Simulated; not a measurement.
# Direct or indirect: GaAs (F-43m)

```cif
data_structure
_symmetry_space_group_name_H-M 'F-43m'
_symmetry_Int_Tables_number 216
_cell_length_a 5.6537
_cell_length_b 5.6537
_cell_length_c 5.6537
_cell_angle_alpha 90.000
_cell_angle_beta 90.000
_cell_angle_gamma 90.000
_cell_volume 180.72
loop_
_atom_site_label
_atom_site_type_symbol
_atom_site_symmetry_multiplicity
_atom_site_Wyckoff_symbol
_atom_site_fract_x
_atom_site_fract_y
_atom_site_fract_z
_atom_site_occupancy
As1 As 4 c 0.25000 0.25000 0.25000 1
Ga1 Ga 4 a 0.00000 0.00000 0.00000 1
```

Method: PBE, independent particles, without spin-orbit coupling, line width 0.1 eV (Gaussian). The band structure gives a fundamental gap of 0.51 eV. The spectrum of vertical transitions near the edge:

```
E (eV)  Im ε, E ∥ xyz
  0.06           0.00
  0.18           0.00
  0.30           0.00
  0.42           0.07
  0.54           0.50
  0.66           1.02
  0.78           1.24
  0.90           1.52
  1.02           1.62
  1.14           1.77
  1.26           1.91
  1.38           2.04
  1.50           2.36
  1.62           2.62
  1.74           3.07
  1.86           3.73
  1.98           5.37
```

**Question.** Is the gap direct or indirect, and about where do vertical transitions set in?

**Answer.** Direct: the band path has its least direct gap at the fundamental one, 0.51 eV, and the curves rise from there. Lines are broadened by 0.1 eV, which spreads the edge.

Run times and hardware (PBE, GaAs, 2 atoms, k-mesh 7×7×7, cutoff 420 eV), all on 4 threads of Arm Neoverse V1, shared host:

| run | dense mesh | wall time |
| --- | --- | --- |
| SCF and bands | – | 1.2 s |
| SCF and optical response | 8×8×8 | 6.5 s |

[Logs are printed without paths, hosts, clocks, repeated set-up lines and the standing remarks that a program may print on its own settings, such as how far it seeks lower states.]
